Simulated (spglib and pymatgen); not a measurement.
```cif
data_Sn10Ti12
_chemical_formula_sum 'Ti12 Sn10'
_space_group_name_H-M_alt 'P63/mmc'
_space_group_IT_number 194
_space_group_name_Hall '-P 6c 2c'
_cell_length_a 9.28048
_cell_length_b 9.28048
_cell_length_c 5.69119
_cell_angle_alpha 90.000
_cell_angle_beta 90.000
_cell_angle_gamma 120.000
loop_
_atom_site_label
_atom_site_type_symbol
_atom_site_symmetry_multiplicity
_atom_site_Wyckoff_symbol
_atom_site_fract_x
_atom_site_fract_y
_atom_site_fract_z
_atom_site_occupancy
Ti1 Ti 6 h 0.15619 0.31239 0.25000 1
Ti2 Ti 6 g 0.50000 0.50000 0.50000 1
Sn1 Sn 6 h 0.40933 0.20466 0.25000 1
Sn2 Sn 2 c 0.33333 0.66667 0.25000 1
Sn3 Sn 2 a 0.00000 0.00000 0.00000 1
```

How many optical modes are there at Γ, of which symmetry, and which show in IR and Raman spectra?

Point group 6/mmm, 22 atoms in the primitive cell, 66 modes. Γ = 2A1g + 2A2g + 3B1g + 2E1g + 5E2g + A1u + 6A2u + 3B1u + 5B2u + 9E1u + 6E2u. Acoustic: A2u + E1u. IR active: 5A2u + 8E1u. Raman active: 2A1g + 2E1g + 5E2g. Silent: 2A2g + 3B1g + A1u + 3B1u + 5B2u + 6E2u. (Labels as in phonopy's character tables, standard setting.)

Coordinates from mp-20382 of the Materials Project (computed, not measured). (spglib and pymatgen; tolerance 0.01 Å.)
